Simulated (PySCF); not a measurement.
Gas-phase reaction: InF3 + 3 InCl = 3 InF + InCl3

Method: PySCF energies plus ideal-gas RRHO corrections (1 bar). † marks an energy on the PBE0/def2-TZVP geometry and frequencies. All species are closed-shell singlets. In: scalar-relativistic def2 core potential, no spin-orbit coupling.

PBE0/def2-QZVP† gives ΔH°(298 K) = -48 kJ.

Q: What do PBE/def2-TZVP†, HF/def2-TZVP†, LDA/def2-TZVP† give?

A: PBE/def2-TZVP†: -51 kJ; HF/def2-TZVP†: -33 kJ; LDA/def2-TZVP†: -62 kJ. For scale, ΔH°(298 K) is -48 kJ at this level, -54 kJ at ωB97M-V/def2-TZVP†, and runs from -262 to -33 kJ over the 18 levels computed.
